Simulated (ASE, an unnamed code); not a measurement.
# Convergence of a linear-scaling basis for C(111) slab, H on the bottom face (63 atoms)

Aim: test how closely localised support functions follow the reference on C(111) slab, H on the bottom face (63 atoms), and at what cost. A setting counts as converged where the r.m.s. difference of forces stays under 1 % of the r.m.s. force.

Calculated with the unnamed code; Kohn-Sham DFT, PBEsol, PAW (set soft_2), plane waves.

## (1) The starting structure

The cell holds 63 atoms: 54 C and 9 H. Its edges and angles: a = 7.567 Å, b = 7.567 Å, c = 17.724 Å, α = 90.0°, β = 90.0°, γ = 120.0°. It derives from C (diamond-structure). Diamond-structure C (a = 3.567 Å), (111) slab of 6 atomic planes, 3 x 3 surface cells, H on the broken bonds of the bottom face, 12 Å of vacuum; displaced by a Gaussian of 0.02 Å. Regions: slab, 54 atoms (54 C); hydrogen, 9 atoms (9 H). Vacuum lies along c.

What the set-up can't give: Beside vacuum, support functions can miss their usual error bounds without a warning. The main run has no spin polarisation, so any moments at edges, vacancies or dangling bonds can't form in it. The electron count is odd and the run has no spin polarisation, so levels at the top are partly filled by construction. Sampling is at Γ alone, for a cell whose shortest periodic width is 7 Å.

## (2) Plane-wave single point

The first run fixes the reference, at a cutoff of 420 eV.

File input.yaml:

```yaml
crystal:
  lattice:
    - [7.56675, 0.0, 0.0]
    - [-3.78337, 6.553, 0.0]
    - [0.0, 0.0, 17.72367]
  atoms:
    - { symbol: C, position: [0.44636, 0.89411, 0.4287] }
    - { symbol: C, position: [0.33013, 0.99984, 0.40084] }
    - { symbol: C, position: [0.22441, 0.78093, 0.54497] }
    - { symbol: C, position: [0.44432, 0.89064, 0.5158] }
    - { symbol: C, position: [0.33256, 0.00113, 0.66227] }
    - { symbol: C, position: [0.22723, 0.78237, 0.63322] }
    - { symbol: C, position: [0.44776, 0.55738, 0.43007] }
    - { symbol: C, position: [0.32868, 0.66544, 0.40198] }
    - { symbol: C, position: [0.22606, 0.44987, 0.54543] }
    - { symbol: C, position: [0.44608, 0.55856, 0.51716] }
    - { symbol: C, position: [0.33353, 0.66534, 0.6622] }
    - { symbol: C, position: [0.22756, 0.44716, 0.63255] }
    - { symbol: C, position: [0.77425, 0.88667, 0.42897] }
    - { symbol: C, position: [0.66706, 0.99915, 0.39996] }
    - { symbol: C, position: [0.55699, 0.77959, 0.54513] }
    - { symbol: C, position: [0.78039, 0.89072, 0.51545] }
    - { symbol: C, position: [0.66708, 0.99974, 0.66183] }
    - { symbol: C, position: [0.55197, 0.77479, 0.63295] }
    - { symbol: C, position: [0.44297, 0.22663, 0.42837] }
    - { symbol: C, position: [0.33473, 0.33567, 0.39833] }
    - { symbol: C, position: [0.22483, 0.11038, 0.54422] }
    - { symbol: C, position: [0.44125, 0.22364, 0.51968] }
    - { symbol: C, position: [0.33142, 0.33586, 0.66212] }
    - { symbol: C, position: [0.22137, 0.11101, 0.63246] }
    - { symbol: C, position: [0.77414, 0.55736, 0.42926] }
    - { symbol: C, position: [0.65998, 0.66455, 0.4003] }
    - { symbol: C, position: [0.55018, 0.44559, 0.54477] }
    - { symbol: C, position: [0.77926, 0.55108, 0.51554] }
    - { symbol: C, position: [0.66764, 0.66609, 0.66138] }
    - { symbol: C, position: [0.55401, 0.43575, 0.63176] }
    - { symbol: C, position: [0.1123, 0.88652, 0.42859] }
    - { symbol: C, position: [0.00025, 0.00624, 0.39886] }
    - { symbol: C, position: [0.88967, 0.77981, 0.54494] }
    - { symbol: C, position: [0.1134, 0.88462, 0.5159] }
    - { symbol: C, position: [0.9989, 0.00133, 0.66015] }
    - { symbol: C, position: [0.8941, 0.78018, 0.63502] }
    - { symbol: C, position: [0.77714, 0.22334, 0.4301] }
    - { symbol: C, position: [0.66538, 0.32795, 0.40266] }
    - { symbol: C, position: [0.5563, 0.11128, 0.54674] }
    - { symbol: C, position: [0.7792, 0.22135, 0.51667] }
    - { symbol: C, position: [0.67231, 0.33714, 0.66302] }
    - { symbol: C, position: [0.55292, 0.11034, 0.63316] }
    - { symbol: C, position: [0.1103, 0.55521, 0.4272] }
    - { symbol: C, position: [0.00232, 0.66485, 0.40178] }
    - { symbol: C, position: [0.88725, 0.44229, 0.54524] }
    - { symbol: C, position: [0.10965, 0.55435, 0.51575] }
    - { symbol: C, position: [0.99877, 0.66586, 0.66077] }
    - { symbol: C, position: [0.88947, 0.44675, 0.63294] }
    - { symbol: C, position: [0.11102, 0.22458, 0.43034] }
    - { symbol: C, position: [0.00035, 0.33384, 0.39951] }
    - { symbol: C, position: [0.88966, 0.1108, 0.54261] }
    - { symbol: C, position: [0.11616, 0.2231, 0.51788] }
    - { symbol: C, position: [0.99546, 0.33313, 0.66323] }
    - { symbol: C, position: [0.88898, 0.11508, 0.63252] }
    - { symbol: H, position: [0.33528, 0.99194, 0.33986] }
    - { symbol: H, position: [0.32959, 0.66283, 0.33965] }
    - { symbol: H, position: [0.66344, 0.99921, 0.3408] }
    - { symbol: H, position: [0.33231, 0.34074, 0.34061] }
    - { symbol: H, position: [0.66464, 0.66456, 0.33896] }
    - { symbol: H, position: [0.00443, 0.0058, 0.33789] }
    - { symbol: H, position: [0.66882, 0.33867, 0.33877] }
    - { symbol: H, position: [0.00644, 0.67388, 0.33825] }
    - { symbol: H, position: [0.99994, 0.33129, 0.33965] }
kpoints:
  mp_grid: { grid: [1, 1, 1] }
hamiltonian:
  xc: pbesol
scf:
  occupations: { method: gaussian, width: 0.05 }
output:
  forces: true
  populations: true
  dos:
    method: { smearing: { sigma: 0.1 } }
    de: 0.1
    projected:
      site_lists:
        C: [C]
        H: [H]
        slab: [0, 1, 2, 3, 4, 5, 6, 7, 8, 9, 10, 11, 12, 13, 14, 15, 16, 17, 18, 19, 20, 21, 22, 23, 24, 25, 26, 27, 28, 29, 30, 31, 32, 33, 34, 35, 36, 37, 38, 39, 40, 41, 42, 43, 44, 45, 46, 47, 48, 49, 50, 51, 52, 53]
        hydrogen: [54, 55, 56, 57, 58, 59, 60, 61, 62]
  eigenvalues: true
  write_density: true
  write_potential: true
  volumetric_format: npy
```

The run is started by

```bash
dft run input.yaml --threads 8 --pin off --max-ram 15872MiB --backend cpu --events-out ev --progress --plain --runs-dir out
```

Numbers of over 12 decimals in the logs are rounded to 6 here.

The log of the run:

```text
Engine: dft, x86_64-unknown-linux-gnu
Pseudopotentials: kind: paw
Pseudopotential: C, paw, valence charge 4, recommended cutoff 420 eV (normal), C.paw
Pseudopotential: H, paw, valence charge 1, recommended cutoff 420 eV (normal), H.paw
[... 3 lines on functional and potentials left out ...]
Crystal: 63 atoms, lattice volume = 878.827 Å³
Basis set: ecut = 420 eV, 17183 PW (Γ), exchange–correlation on 108×108×240 points (8 copies of the dense FFT grid, shifted against one another)
Bands: 176, of which v1, the nominal top of the filled ones, is band 113 counted from 1 (112 counted from 0)
Symmetry: 1 space group operations
Space group: P1 (ITA 1), of the structure as read, at distance tolerance 9.6e-5 Å
k-points: 1
[... 6 lines on functional and potentials left out ...]
Initial density: superposition of atomic densities (neutral atoms: chi_scale 0, normalization atom), corrected by the library's trained network
Initial wavefunctions: pseudopotential atomic-orbital guess
Functional: x = pbesol(κ = 0.804, μ = 0.123457), c = pbesol(β = 0.046)
SCF iter   1: F=—  HF=-13431.516362 eV  |F-HF|=—  |Δ(HF+E_count)|=         —  Δρ=2.24e-2  dr2=1.54e1  ethr=1.77e-3  ⟨swp⟩=8.0  Hψ=935  notcnv=0  defer=51
preconditioner: auto → LDOS  [metal: Δε(μ)=0.043 eV  Ē_g=15.306 eV  σ=0.050 eV  W_gap=0.42  n_scr=150 (ndim 8)  ℏωp=18.8 eV  f_vac=0.527  D(μ)=69.07/eV (n_scr^D=806)  β→1.0]
SCF iter   2: F=—  HF=-13430.923198 eV  |F-HF|=—  |Δ(HF+E_count)|=   5.93e-1  Δρ=1.28e-2  dr2=4.91e0  ethr=1.77e-3  ⟨swp⟩=3.0  Hψ=220  notcnv=0  defer=51
SCF iter   3: F=—  HF=-13430.764474 eV  |F-HF|=—  |Δ(HF+E_count)|=   1.59e-1  Δρ=1.07e-2  dr2=3.83e0  ethr=1.77e-3  ⟨swp⟩=2.0  Hψ=134  notcnv=0  defer=51
SCF iter   4: F=—  HF=-13430.672293 eV  |F-HF|=—  |Δ(HF+E_count)|=   9.22e-2  Δρ=6.59e-3  dr2=2.27e0  ethr=1.70e-3  ⟨swp⟩=2.0  Hψ=127  notcnv=0  defer=51
SCF iter   5: F=—  HF=-13430.548182 eV  |F-HF|=—  |Δ(HF+E_count)|=   1.24e-1  Δρ=5.69e-3  dr2=1.31e0  ethr=1.01e-3  ⟨swp⟩=3.0  Hψ=213  notcnv=0  defer=51
SCF iter   6: F=—  HF=-13430.496191 eV  |F-HF|=—  |Δ(HF+E_count)|=   5.20e-2  Δρ=5.61e-3  dr2=1.05e0  ethr=5.81e-4  ⟨swp⟩=3.0  Hψ=135  notcnv=0  defer=51
SCF iter   7: F=—  HF=-13430.432620 eV  |F-HF|=—  |Δ(HF+E_count)|=   6.36e-2  Δρ=3.48e-3  dr2=3.41e-1  ethr=4.69e-4  ⟨swp⟩=3.0  Hψ=135  notcnv=0  defer=51
SCF iter   8: F=—  HF=-13430.423738 eV  |F-HF|=—  |Δ(HF+E_count)|=   8.88e-3  Δρ=3.89e-3  dr2=3.05e-1  ethr=1.52e-4  ⟨swp⟩=3.0  Hψ=213  notcnv=0  defer=51
SCF iter   9: F=—  HF=-13430.417134 eV  |F-HF|=—  |Δ(HF+E_count)|=   6.60e-3  Δρ=2.60e-3  dr2=1.28e-1  ethr=1.36e-4  ⟨swp⟩=3.0  Hψ=134  notcnv=0  defer=51
SCF iter  10: F=—  HF=-13430.412896 eV  |F-HF|=—  |Δ(HF+E_count)|=   4.24e-3  Δρ=1.75e-3  dr2=5.62e-2  ethr=5.68e-5  ⟨swp⟩=2.0  Hψ=133  notcnv=0  defer=51
[...]
SCF iter  18: F=—  HF=-13430.407072 eV  |F-HF|=—  |Δ(HF+E_count)|=   2.37e-5  Δρ=7.79e-5  dr2=9.56e-5  ethr=6.11e-8  ⟨swp⟩=3.0  Hψ=239  notcnv=0  defer=51
SCF iter  19: F=—  HF=-13430.407040 eV  |F-HF|=—  |Δ(HF+E_count)|=   3.23e-5  Δρ=4.61e-5  dr2=3.53e-5  ethr=4.25e-8  ⟨swp⟩=1.0  Hψ=176  notcnv=0  defer=51
SCF iter  20: F=—  HF=-13430.407040 eV  |F-HF|=—  |Δ(HF+E_count)|=   1.03e-7  Δρ=2.96e-5  dr2=1.45e-5  ethr=1.57e-8  ⟨swp⟩=1.0  Hψ=125  notcnv=0  defer=51
SCF iter  21: F=—  HF=-13430.407040 eV  |F-HF|=—  |Δ(HF+E_count)|=   4.86e-7  Δρ=1.68e-5  dr2=4.87e-6  ethr=6.43e-9  ⟨swp⟩=2.0  Hψ=153  notcnv=0  defer=51
SCF iter  22: F=—  HF=-13430.407041 eV  |F-HF|=—  |Δ(HF+E_count)|=   5.23e-7  Δρ=1.05e-5  dr2=1.86e-6  ethr=2.16e-9  ⟨swp⟩=3.0  Hψ=223  notcnv=0  defer=51
SCF iter  23: F=—  HF=-13430.407042 eV  |F-HF|=—  |Δ(HF+E_count)|=   9.82e-7  Δρ=6.98e-6  dr2=7.81e-7  ethr=8.26e-10  ⟨swp⟩=2.0  Hψ=219  notcnv=0  defer=51
SCF iter  24: F=—  HF=-13430.407042 eV  |F-HF|=—  |Δ(HF+E_count)|=   4.14e-7  Δρ=5.44e-6  dr2=4.67e-7  ethr=3.47e-10  ⟨swp⟩=1.0  Hψ=125  notcnv=0  defer=51
SCF iter  25: F=—  HF=-13430.407042 eV  |F-HF|=—  |Δ(HF+E_count)|=   1.67e-7  Δρ=3.90e-6  dr2=2.39e-7  ethr=2.08e-10  ⟨swp⟩=2.0  Hψ=131  notcnv=0  defer=51
SCF iter  26: F=—  HF=-13430.407042 eV  |F-HF|=—  |Δ(HF+E_count)|=   4.75e-8  Δρ=2.96e-6  dr2=1.34e-7  ethr=1.06e-10  ⟨swp⟩=3.0  Hψ=242  notcnv=0  defer=51
SCF iter  27: F=-13430.407042 eV  HF=-13430.407042 eV  |F-HF|=2.15e-8  |Δ(HF+E_count)|=   9.08e-9  Δρ=1.78e-6  dr2=5.22e-8  ethr=4.44e-11  ⟨swp⟩=35.0  Hψ=2378  notcnv=0
SCF 1 converged in 27 iterations: F = -13430.407042 eV  dr2 = 5.22e-8
  greatest PAW one-centre occupation: 0.654 electrons in one spin orbital (limit 2), on the C atom at site 34 (counted from 0), in its partial waves of l = 0
WARN: The output density's exchange-correlation potential varies sharply where the density is thin. Do not read a vacuum level from v_tot or v_xc, or from such a field of the output density. On a cell that repeats whose density bears no net charge and no dipole along the vacuum's axis use v_es (v_loc + v_h of the components); [...]
SCF converged after 27 iterations
Free energy (F): -13430.407042 eV
Harris-Foulkes:  -13430.407042 eV  (|F-HF|=2.15e-8)
Internal energy: -13430.249521 eV  (E = F + TS)
E sigma→0 (E₀):  -13430.328282 eV
Entropy (-TS):   -0.157521 eV (-2.500 meV/atom)
Fermi energy:    2.333592 eV
--- Per-component energies (eV) ---
  E_band       = -1496.665681
  E_kinetic    = 5066.323490
  E_local      = -115825.333874  (includes V_loc(G=0)·N_el)
  E_nonlocal   = 1456.670083
  E_hartree    = 55749.873186
  E_xc         = -2666.570563
  E_vxc        = -3322.384598  (∫ρ·V_xc dr)
  E_paw        = -5152.333275  (= ΣΔE_a)
  E_vpaw       = -371.645648  (= ΣTr[D̂ρ^β])
  E_aug_tail   = -0.011713  (compensation charges beyond the density's cutoff)
  E_ewald      = 47939.993718
  E_core_change = 1.139427  (= ΣΔE_core)
  E_smearing   = -0.157521  (= −TS)
  E_closure    = 0.000000  (closes the sum)
  Σ components = -13430.407042   (vs F -13430.407042, Δ=0.00e0)
--- Forces (eV/Å), atoms counted from 1 ---
  atom   1  C     -0.35363727    -1.22594022    -0.20674025
  atom   2  C      0.92452506     0.58534974     1.56844830
  atom   3  C      0.40962747    -1.14704128    -1.03338667
  atom   4  C      0.45393233     0.06549934     0.81577190
  atom   5  C     -0.13653189     0.30658578    -4.40065648
  atom   6  C     -0.54336846    -1.27031650     4.18152866
  atom   7  C     -2.00601685    -0.46604151    -1.13517742
  atom   8  C      1.38645414     0.88338745     0.52810560
  atom   9  C     -0.29923687    -0.97015730    -0.95713636
  atom  10  C     -0.13777629    -0.14365049    -0.11618148
  atom  11  C     -0.21378539     0.47737136    -4.48122006
  atom  12  C     -1.39550207    -0.16810155     4.46276542
  atom  13  C      0.59853357     0.68953334    -1.50484631
  atom  14  C     -0.65301473     0.43212561     3.38429525
[...]
atom  62  H     -0.08836230    -0.26200447     0.36400896
  atom  63  H     -0.01470171    -0.09822274    -1.55789338
  max |Σ_I F_I| component: 1.29e-4 eV/Å
--- Band table (eV) ---
  k-point 0: bands = ["-19.1745", "-17.3042", "-16.6319", "-16.5718", [... 160 levels ...], "10.2321", "10.2413", "10.2650", "10.2821", "10.3395", "10.3809", "10.6374", "10.7819", "10.8120", "10.8472", "10.8527", "10.8908"]
--- Löwdin populations: 63 sites ---
  site symbol       q [e]
     0      C      3.9562
     1      C      4.1472
     2      C      3.9744
[...]
62      H      0.8191
  spilling = 0.005333 (of n_electrons = 225.000000)
```

Wall time 10 s (8 threads of Intel Xeon Platinum 8259CL at 2.50GHz (Skylake/Cascade Lake), shared host); peak memory 0.92 GiB; 60 s of CPU time.

The column dr2 measures how far the density is from self-consistency, as an energy; F and HF (Harris–Foulkes) agree once it is small.

The program notes that the exchange-correlation potential is rough where the density is thin.

The run gave:

- free energy: -13430.4070 eV
- free energy per atom: -213.1811 eV/atom
- SCF cycles: 27
- r.m.s. force component: 1.675 eV/Å
- longest force: 5.49 eV/Å
- Fermi energy: 2.334 eV
- levels partly filled by over 2 per cent: 8
- spilling of the projection: 0.005333

Neighbours are counted within 1.85 Å (C-C), 1.34 Å (C-H).

Length of the force by element and coordination:

```tsv
element	coordination	atoms	mean length of the force (eV/Å)	spread	least	most
C	all	54	2.67	1.52	0.231	5.49
C	3	9	4.37	0.229	3.89	4.68
C	4	45	2.34	1.44	0.231	5.49
H	all	9	1.17	0.859	0.281	3.10
```

Löwdin charges by element and coordination (they lack the spilled electrons, 0.019 e an atom on average):

```tsv
element	coordination	atoms	mean charge (e)	spread	least	most
C	all	54	-0.0063	0.0652	-0.165	0.0666
C	3	9	0.0168	0.0204	-0.0147	0.056
C	4	45	-0.0109	0.0699	-0.165	0.0666
H	all	9	0.171	0.0147	0.152	0.196
```

By region:

```tsv
region	atoms	mean length of the force (eV/Å)
slab	54	2.67
hydrogen	9	1.18
```

States in the cell by windows of 1 eV, zero at the Fermi level; the larger projections on atomic orbitals stand beside the total:

```tsv
from (eV)	to (eV)	total	slab	C p	C s	H s	hydrogen
-18	-17	10.7	10.3	3.9	6.4	0.3	0.3
-17	-16	3.3	3.2	1.3	1.9	0.1	0.1
-16	-15	0.5	0.4	0.2	0.3	0.0	0.0
-15	-14	19.5	19.2	8.0	11.2	0.3	0.3
-14	-13	4.0	3.6	1.9	1.8	0.4	0.4
-13	-12	2.3	2.1	1.6	0.5	0.2	0.2
-12	-11	22.8	22.3	14.8	7.5	0.5	0.5
-11	-10	10.3	9.6	7.2	2.4	0.7	0.7
-10	-9	11.0	10.6	8.8	1.8	0.4	0.4
-9	-8	17.5	17.0	15.1	2.0	0.4	0.4
-8	-7	12.0	11.3	8.1	3.2	0.6	0.6
-7	-6	19.0	17.0	16.3	0.6	1.9	1.9
-6	-5	17.0	16.9	16.9	0.1	0.0	0.0
-5	-4	24.6	23.1	22.4	0.8	1.4	1.4
-4	-3	10.7	10.6	10.5	0.1	0.2	0.2
-3	-2	6.9	6.9	6.9	0.0	0.0	0.0
-2	-1	3.7	3.7	3.7	0.0	0.0	0.0
-1	0	15.9	15.6	14.1	1.6	0.1	0.1
0	1	6.1	5.9	5.2	0.7	0.1	0.1
1	2	0.0	0.0	0.0	0.0	0.0	0.0
2	3	2.0	0.4	0.4	0.1	0.4	0.4
3	4	4.2	2.6	1.5	1.1	0.7	0.7
4	5	20.1	10.4	6.2	4.1	2.5	2.5
```

Between -22 and -18 eV lie 16 more states.

The levels nearest the highest filled one (over half full), pooled over k-points and spins:

```tsv
level less the highest filled one (eV)	occupation
-0.479	2
-0.0513	1.9
-0.0284	1.68
-0.0123	1.41
-0.0099	1.36
0	1.15
0.0113	0.899
0.0284	0.541
0.0757	0.051
0.122	0.001
2.28	0
3.96	0
```

Planar average of the electrostatic potential energy along the normal, with the Fermi level as zero, after a running mean with a triangular window 4 Å wide at its base:

```tsv
height (Å)	potential energy (eV)
0.0	4.16
0.4	4.01
1.0	3.82
1.5	3.67
2.1	3.48
2.5	3.33
3.0	3.18
3.5	2.95
4.0	2.69
4.6	2.03
5.0	1.11
5.5	-0.68
6.1	-4.24
6.5	-6.95
7.1	-10.06
7.5	-11.41
8.0	-11.83
8.6	-11.88
9.0	-11.85
9.6	-11.71
10.0	-11.53
10.5	-11.28
11.1	-10.55
11.5	-9.08
12.1	-5.52
12.6	-2.25
13.0	0.91
13.6	3.95
14.0	4.92
14.6	5.11
15.1	5.02
15.5	4.89
16.1	4.70
16.5	4.55
17.1	4.36
17.6	4.21
```

Electrostatic potential energy in the ca plane at fractional y = 0.001, with atoms of C and H within 0.2 Å of it. With pseudopotentials it is smooth inside the atoms' cores, unlike the true potential.

Ten even steps from '0' (-44 eV) to '9' (8 eV), each cell a mean:
```
99999999999998654016898889871048999999999999
99999999999999988667888788886689999999999999
99999999999999999877887678877899999999999999
99999999999999998877887778887899999999999999
99999999999999876337888888884369999999999999
99999999999998412005899899860028999999999999
99999999999998644016898889872038999999999999
99999999999999888667888788887689999999999999
99999999999999999877887668877899999999999999
99999999999999998877887778877899999999999999
99999999999999876347888888885369999999999999
99999999999998412005899899860028999999999999
99999999999999654016888889872038999999999999
99999999999999988667888788886689999999999999
99999999999999999877887678877899999999999999
99999999999999998877887778877899999999999999
99999999999999876347888888874369999999999999
99999999999998312005899999860028999999999999
```
Columns run along c (17.7 Å; values clipped at the 3rd and 97th percentile), rows up along a (7.6 Å). Atoms in or near the plane, at fractional coordinates: C at (0.40, 0.33), C at (0.66, 0.33), C at (0.40, 0.67), C at (0.66, 0.67), C at (0.40, 0.00), C at (0.66, 0.00), H at (0.34, 0.34), H at (0.34, 0.66), H at (0.34, 0.00).

Valence density in the ca plane at fractional y = 0.001, with atoms of C and H within 0.2 Å of it. It is the smooth field of the valence electrons, not physical close to the nuclei.

Ten even steps from '0' (0.0 e/Å³) to '9' (1.9 e/Å³), each cell a mean:
```
00000000000000367884101110137951000000000000
00000000000000012453113431135520000000000000
00000000000000001233225752233210000000000000
00000000000000001343224642134310000000000000
00000000000000134673111211136741000000000000
00000000000000499984100000137962000000000000
00000000000000267884100110137852000000000000
00000000000000012453112331135520000000000000
00000000000000001243225753234210000000000000
00000000000000001343224642234310000000000000
00000000000000134674111211136741000000000000
00000000000000499984100000137962000000000000
00000000000000257884101110137862000000000000
00000000000000012453112431135521000000000000
00000000000000001233224752234210000000000000
00000000000000001243123542234310000000000000
00000000000000134663111211136731000000000000
00000000000000499984100000137962000000000000
```
Columns run along c (17.7 Å), rows up along a (7.6 Å). Atoms in or near the plane, at fractional coordinates: C at (0.40, 0.33), C at (0.66, 0.33), C at (0.40, 0.67), C at (0.66, 0.67), C at (0.40, 0.00), C at (0.66, 0.00), H at (0.34, 0.34), H at (0.34, 0.66), H at (0.34, 0.00).

Mean Löwdin charges: C -0.01, H +0.17 e (they miss 0.53 % of the electrons, so they add up to more than the cell's charge). Charges this small depend on the projection, at times even in sign. Within 0.4 eV of the Fermi level the largest share is C p (86 % of the projected weight). The potential slopes across the vacuum by 0.33 eV/Å: the slab bears a dipole, and with periodic images along the normal there is no flat vacuum level to read.

[end of part 1 of 2]

[Logs are printed without paths, hosts, clocks, repeated set-up lines and the standing remarks that a program may print on its own settings, such as how far it seeks lower states.]

[Hosts, paths, dates, database ids (printed as entryN), source tags and the programs' standing remarks are cut or masked in the printed files.]
